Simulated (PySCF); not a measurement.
A structure optimised at PBE-D3(BJ)/def2-SVP, used in a PySCF frequency run:

```xyz
13

Si     0.0000     0.0000    -0.6755
C     -1.4796    -0.4721     0.3853
C     -2.6572     0.1845     0.3639
C      1.4796     0.4721     0.3853
C      2.6572    -0.1845     0.3639
H     -0.4236     1.1562    -1.5464
H      0.4236    -1.1562    -1.5464
H     -1.3723    -1.3304     1.0759
H     -3.5071    -0.1090     1.0050
H     -2.8268     1.0498    -0.3010
H      1.3723     1.3304     1.0759
H      3.5071     0.1090     1.0050
H      2.8268    -1.0498    -0.3010
```
Charge 0, spin multiplicity 1.

Question: Write its SMILES, formula and point group.

Answer: C=C[SiH2]C=C, C₄H₈Si, C2

Question: What are its rotational constants (standard atomic weights)?

Answer: 11.593, 1.7925, 1.7061 GHz
